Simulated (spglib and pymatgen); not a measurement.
This cell was written in a non-standard basis with a shifted origin.

```cif
data_As2Cu2Ge2Zr2
_chemical_formula_sum 'As2 Cu2 Ge2 Zr2'
_space_group_name_H-M_alt 'P 1'
_space_group_IT_number 1
_cell_length_a 10.32885
_cell_length_b 5.25831
_cell_length_c 10.97771
_cell_angle_alpha 61.380
_cell_angle_beta 134.190
_cell_angle_gamma 75.253
loop_
_space_group_symop_operation_xyz
  'x, y, z'
loop_
_atom_site_label
_atom_site_type_symbol
_atom_site_fract_x
_atom_site_fract_y
_atom_site_fract_z
_atom_site_occupancy
As1 As 0.97772 0.48482 0.94903 1
As2 As 0.97772 0.33280 0.60105 1
Cu1 Cu 0.47772 0.15881 0.27504 1
Cu2 Cu 0.47772 0.65881 0.27504 1
Ge1 Ge 0.47772 0.65881 0.77504 1
Ge2 Ge 0.47772 0.15881 0.77504 1
Zr1 Zr 0.97772 0.88537 0.04848 1
Zr2 Zr 0.97772 0.93225 0.50160 1
```

Question: Determine the space group and list the independent atoms.

Answer: Tetragonal, point group 4/mmm, Pearson symbol tP8; the primitive cell holds 8 atoms. Sites, in one of the equivalent choices of origin:

Space group P4/nmm, origin choice 1 (No. 129); a = b = 3.718 Å, c = 9.636 Å, α = β = γ = 90.00°

```csv
atom,site,symmetry,x,y,z
Zr,2c,4mm,0.5000,0.0000,0.2266
Cu,2b,-4m2,0.5000,0.5000,0.5000
Ge,2a,-4m2,0.0000,0.0000,0.0000
As,2c,4mm,0.0000,0.5000,0.3260
```

Coordinates from mp-1078698 of the Materials Project (computed, not measured). Analysis: spglib and pymatgen, 0.01 Å.
